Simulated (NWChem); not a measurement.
[Se](CC)S (C$_{2}$H$_{6}$SSe), optimised at PBE0/def2-SVP with NWChem:

- highest occupied level (eV): -6.54
- orbital gap (eV): 5.74
- dipole (D): 1.85

All stand in one matching conformer (torsions within 35°), which need not be the lowest. This build's default masses of Se (78.918 u) and Br (79.917 u) are each other's, which moves their modes by up to 0.6 %. For one or both, no frequency run checked for a minimum. def2 effective core potentials on Te; no spin-orbit coupling.

Q: One Se atom is replaced by Te, giving CC[Te]S (C2H6STe), optimised at the same level. How do these values move?

A: 
```tsv
quantity	new value	change
highest occupied level (eV)	-6.13	+0.41
orbital gap (eV)	4.73	-1.01
dipole (D)	1.87	+0.02
```
